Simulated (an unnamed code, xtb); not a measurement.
One start relaxed at several levels (xtb for GFN2-xTB, else the unnamed code in def2-TZVP; the unnamed code runs restricted): C3Si3, start arrangement: pentagonal pyramid, atoms in the order Si-C-Si-C-Si-C.

```xyz
6

Si    -0.1304     1.0263    -1.1480
C     -1.4625     0.4967    -0.0479
Si    -0.8416    -0.8637     0.9663
C      0.8743    -1.1750     0.4930
Si     1.3137    -0.0069    -0.8137
C      0.2466     0.5228     0.5503
```
Charge 0, spin multiplicity 1.

The start has about Cs symmetry, which a relaxation tends to keep; saddle points are then followed down their imaginary modes, and whether a run stops on one can hang on numerical noise. Bonds are judged by distance (1.2 times the sum of covalent radii, 1.32 for bridging hydrogen, 1.5 where pieces are held stiffly; atoms across a flat four-ring of two O, N, S or halogen bridges, and doubly bridged s-block atoms, are not joined).

| level | first stationary point | lowering from it (kcal/mol) | final structure | point group | C–C bonds (Å) | C–Si bonds (Å) | lowest mode (cm⁻¹) | rough cost (core-s, shared machine) |
|---|---|---|---|---|---|---|---|---|
| GFN2-xTB | first-order saddle, 241i cm⁻¹ | 33.8 | planar, 8 bonds (1 C with 2 neighbours, 1 C with 3 neighbours, 1 C with 4 neighbours, 2 Si with 2 neighbours, 1 Si with 3 neighbours) | Cs | 1.335 to 1.465 | 1.814 to 2.171 | 120 | - |
| PBE-D3(BJ) | minimum | 0.0 | [?] | Cs | [?] | [?] | [?] | 200 |

Question: Estimate the withheld PBE-D3(BJ) entries.

Answer: 
- PBE-D3(BJ), final structure: three-dimensional, 9 bonds (2 C with 3 neighbours, 1 C with 5 neighbours, 2 Si with 2 neighbours, 1 Si with 3 neighbours)
- PBE-D3(BJ), C–C bonds (Å): 1.486
- PBE-D3(BJ), C–Si bonds (Å): 1.774 to 2.146
- PBE-D3(BJ), lowest mode (cm⁻¹): 167

The multiplicity was held at 1; other spin states were not compared, and one may lie lower.
PBE-D3(BJ): Another start of this set ends 16.4 kcal/mol lower at this level (three-dimensional, 11 bonds (1 C with 4 neighbours, 2 C with 5 neighbours, 1 Si with 2 neighbours, 2 Si with 3 neighbours); Cs).
